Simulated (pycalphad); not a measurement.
**Phase fractions of Zr-27.08Sn (wt.%)**

Computed with pycalphad from the COST 507 light-alloy database (1999), at 1 atm. The data set is of 1999 and partly superseded. Amounts are mole fractions of atoms. Diffusion is slow at the low end, where real alloys seldom reach equilibrium.

| T (K) | liquid | SN3ZR5 | bcc | SNZR4 |
|---|---|---|---|---|
| 2000 | 0.956 | 0.044 | - | - |
| 1925 | 0.823 | 0.177 | - | - |
| 1850 | - | 0.313 | 0.687 | - |
| 1775 | - | 0.350 | 0.650 | - |
| 1700 | - | 0.383 | 0.617 | - |
| 1625 | - | 0.413 | 0.587 | - |
| 1550 | - | 0.126 | - | 0.874 |
| 1475 | - | 0.126 | - | 0.874 |
| 1400 | - | 0.126 | - | 0.874 |
| 1325 | - | 0.126 | - | 0.874 |
| 1250 | - | 0.126 | - | 0.874 |
| 1175 | - | 0.126 | - | 0.874 |
| 1100 | - | 0.126 | - | 0.874 |
| 1025 | - | 0.126 | - | 0.874 |
| 950 | - | 0.126 | - | 0.874 |
| 875 | - | 0.126 | - | 0.874 |
| 800 | - | 0.126 | - | 0.874 |
| 725 | - | 0.126 | - | 0.874 |
| 650 | - | 0.126 | - | 0.874 |
| 575 | - | 0.126 | - | 0.874 |
| 500 | - | 0.126 | - | 0.874 |

Database names, with the compositions (at.%) that they take in these runs: SN3ZR5: Zr 62 Sn 38; SNZR4: Zr 80 Sn 20.
